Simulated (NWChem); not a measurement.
CH3BO3; SMILES O=CB(O)O

```xyz
8

O      0.1386    -1.8817     0.0000
C     -0.6386    -0.9485     0.0000
B     -0.0271     0.5408     0.0000
O      1.3202     0.6222     0.0000
O     -0.8376     1.6195     0.0000
H     -1.7427    -1.1432     0.0000
H      1.6749    -0.2819     0.0000
H     -0.3481     2.4508     0.0000
```
Atoms are numbered in this order, from 1.

Program: NWChem. Pople sets run with spherical d functions. Structure relaxed at the PBE0/def2-SVP level. Atomic charges in e: unrestrained fits to the electrostatic potential beside Mulliken populations; buried atoms are poorly determined by the fit.

For level B3LYP/def2-SVP:

```yaml
Mulliken O1: -0.24
ESP B3: 0.57
Mulliken B3: -0.10
ESP O4: -0.62
Mulliken O4: -0.12
ESP O5: -0.69
Mulliken O5: -0.11
```

Problem. Estimate the same quantities for level Hartree-Fock/6-31G*.

Solution. The Mulliken O1 comes out as -0.51. The ESP B3 is 0.78. The Mulliken B3 is 0.76, the ESP O4 comes out as -0.74 and the Mulliken O4 is -0.74. The ESP O5 is -0.82 and the Mulliken O5 is -0.73.
